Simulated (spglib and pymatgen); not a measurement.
Space group Pnma (No. 62); a = 7.4241 Å, b = 4.6462 Å, c = 6.9144 Å, α = β = γ = 90.00°

```
atom  site  symmetry       x       y       z
----  ----  --------  ------  ------  ------
Ce      4c       .m.  0.4709  0.2500  0.3240
Ga      4c       .m.  0.1926  0.7500  0.3907
Rh      4c       .m.  0.1519  0.2500  0.5611
```

In the conventional cell, repeated periodically, the Rh atom at (0.1519, 0.2500, 0.5611) of the first cell is removed; no atom relaxes.

Q: What space group results, and how do the sites split?

A: Monoclinic, point group m (order 2, from 8), Pearson symbol mP11. (No energy is implied.) Sites in one of the equivalent settings:

Space group Pm (No. 6); a = 6.914 Å, b = 4.646 Å, c = 7.424 Å, α = 90.00°, β = 90.00°, γ = 90.00°

| atom | site | symmetry | x | y | z |
|---|---|---|---|---|---|
| Ce | 1b | m | 0.1760 | 0.5000 | 0.9709 |
| Ce | 1a | m | 0.8240 | 0.0000 | 0.0291 |
| Ce | 1a | m | 0.6760 | 0.0000 | 0.5291 |
| Ce | 1b | m | 0.3240 | 0.5000 | 0.4709 |
| Ga | 1b | m | 0.8907 | 0.5000 | 0.3074 |
| Ga | 1a | m | 0.1093 | 0.0000 | 0.6926 |
| Ga | 1a | m | 0.3907 | 0.0000 | 0.1926 |
| Ga | 1b | m | 0.6093 | 0.5000 | 0.8074 |
| Rh | 1b | m | 0.9389 | 0.5000 | 0.6519 |
| Rh | 1a | m | 0.0611 | 0.0000 | 0.3481 |
| Rh | 1a | m | 0.4389 | 0.0000 | 0.8481 |

The structure is the DFT-relaxed one (GGA, GGA+U or r2SCAN) of Materials Project entry mp-1102417. By spglib and pymatgen, symprec 0.01 Å.
